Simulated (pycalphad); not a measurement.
All values are pycalphad results on the COST 507 light-alloy database (1999) (1 atm), not direct measurements. These are 1990s assessments: newer ones move some temperatures and phases. Amounts are mole fractions of atoms.

Task: Give the equilibrium state of Zn-1.35Cr (at.%) at 850 K.

Result: 
```
T = 850.00 K, P = 101325 Pa, N = 1 mol of atoms
G = -45986 J/mol, H = 23284 J/mol, S = 81.49 J/(mol K)  (SER reference)
chemical potentials (J/mol): Zn -46223, Cr -28650
phase             fraction      x(Zn)      x(Cr)
LIQUID              0.9943     0.9922     0.0078
BCC_A2              0.0057   4.67e-05     1.0000
```

Task: Give the equilibrium state of Zn-1.35Cr (at.%) at 650 K.

Result: hcp (Zn), fraction 0.757, with <0.01 Cr at.%; CRZN17, fraction 0.243, with 5.6 Cr at.%.

Database names, with the compositions (at.%) that they take in these runs: CRZN17: Zn 94 Cr 6. BCC_A2 is bcc.
